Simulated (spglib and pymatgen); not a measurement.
A powder of Te2(PO4)3 is trigonal.

Simulated powder pattern, Cu Kα, λ = 1.54184 Å (kinematic, ideal powder, no thermal factors, no anomalous dispersion; the 18 strongest lines at most, above 1 %, up to 2θ = 90°):

| 2θ (°) | I/Imax (%) |
|---|---|
| 14.39 | 49 |
| 20.12 | 100 |
| 20.68 | 74 |
| 23.54 | 12 |
| 24.03 | 51 |
| 29.01 | 53 |
| 32.15 | 59 |
| 35.89 | 33 |
| 36.23 | 41 |
| 42.65 | 11 |
| 44.13 | 14 |
| 47.06 | 18 |
| 49.21 | 22 |
| 52.94 | 17 |
| 56.47 | 16 |
| 56.71 | 18 |
| 61.72 | 12 |
| 62.62 | 17 |

Problem. Assign Miller indices and find the cell.

Solution. Centring R, a = 8.5892 Å, b = 8.5892 Å, c = 21.9373 Å, α = 90.00°, β = 90.00°, γ = 120.00°. Lines: 14.39° (0 1 -1 2), 20.12° (1 0 -1 4), 20.68° (1 1 -2 0), 23.54° (0 1 -1 5), 24.03° (1 1 -2 3)+(2 -1 -1 3), 29.01° (0 2 -2 4), 32.15° (2 -1 -1 6)+(1 1 -2 6), 35.89° (3 -1 -2 4)+(2 1 -3 4), 36.23° (3 0 -3 0), 42.65° (2 -1 -1 9)+(1 1 -2 9), 44.13° (0 3 -3 6)+(3 0 -3 6), 47.06° (4 -3 -1 4)+(1 3 -4 4), 49.21° (2 2 -4 6)+(4 -2 -2 6), 52.94° (2 1 -3 10)+(3 -1 -2 10), 56.47° (3 2 -5 4)+(5 -2 -3 4), 56.71° (4 1 -5 0)+(1 4 -5 0), 61.72° (1 3 -4 10)+(4 -3 -1 10), 62.62° (5 -1 -4 6)+(1 4 -5 6). The structure behind the pattern has space group R-3, hexagonal axes (No. 148); the lines alone need not fix it.

Structure: Materials Project mp-766504, relaxed with DFT. Worked out with spglib and pymatgen to 0.01 Å.
